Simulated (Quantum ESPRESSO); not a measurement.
Quantum ESPRESSO 7.5, DFT, PBE, plane waves, PseudoDojo 0.5 standard norm-conserving PBE (local tails restored to the Coulomb form): diamond-structure Si with 1 Ge on Si sites (Si15Ge), unrelaxed at the host's lattice constant, 16 atoms. Basis and mesh were picked for this test and aren't claimed converged.

```json
{
  "cell": "7.68, 7.68, 7.68 Å; 60, 60, 60°",
  "task": "scf",
  "k mesh": "3×3×3",
  "ecutwfc": "78 Ry",
  "ecutrho": "312 Ry",
  "occupations": "smearing",
  "smearing": "gaussian",
  "degauss": "0.005 Ry",
  "conv_thr": "1.6e-08 Ry",
  "tprnfor": "true",
  "tstress": "false",
  "k-point pools (-nk)": "4",
  "diagonalization": "david (default)",
  "k-points computed": "4",
  "bands": "44",
  "electrons": "74",
  "G-vectors of the density": "200833",
  "FFT grid": "90×90×90",
  "symmetry_operations": "24"
}
```

One run each.

All on 8 ranks. Base settings, kept where nothing else is said: mixing_mode = plain (default), mixing_beta = 0.7 (default), mixing_ndim = 8 (default). The settings tried:
- mixing_mode = TF, mixing_beta = 0.1
- mixing_ndim = 2
- mixing_mode = local-TF, mixing_beta = 0.4
- mixing_mode = local-TF, mixing_beta = 0.2
- mixing_mode = TF
- mixing_beta = 0.1
- mixing_mode = TF, mixing_beta = 0.2
- mixing_mode = local-TF
- mixing_beta = 0.2
- mixing_ndim = 16
- mixing_ndim = 4
- mixing_mode = TF, mixing_beta = 1
- the base settings
- mixing_mode = TF, mixing_beta = 0.4
- mixing_beta = 1
- mixing_mode = local-TF, mixing_beta = 0.1
- mixing_beta = 0.4

Task: Name the extremes by SCF iterations: fewest, most, and any that don't converge.

Result: Fewest SCF iterations, with those close behind: mixing_mode = TF, mixing_beta = 1 (7); mixing_mode = TF (9); the base settings (10); mixing_beta = 1 (10); mixing_mode = local-TF (10); mixing_ndim = 4 (10); mixing_ndim = 16 (10). Most among those that reach the base run's result: mixing_mode = TF, mixing_beta = 0.1 (32). All converged.

```tsv
setting	SCF iterations	end
mixing_mode = TF, mixing_beta = 1	7	converged
mixing_mode = TF	9	converged
the base settings	10	converged
mixing_beta = 1	10	converged
mixing_mode = local-TF	10	converged
mixing_ndim = 4	10	converged
mixing_ndim = 16	10	converged
mixing_beta = 0.4	11	converged
mixing_mode = TF, mixing_beta = 0.4	11	converged
mixing_mode = local-TF, mixing_beta = 0.4	11	converged
mixing_ndim = 2	11	converged
mixing_mode = TF, mixing_beta = 0.2	13	converged
mixing_mode = local-TF, mixing_beta = 0.2	13	converged
mixing_beta = 0.2	14	converged
mixing_mode = local-TF, mixing_beta = 0.1	15	converged
mixing_beta = 0.1	17	converged
mixing_mode = TF, mixing_beta = 0.1	32	converged
```
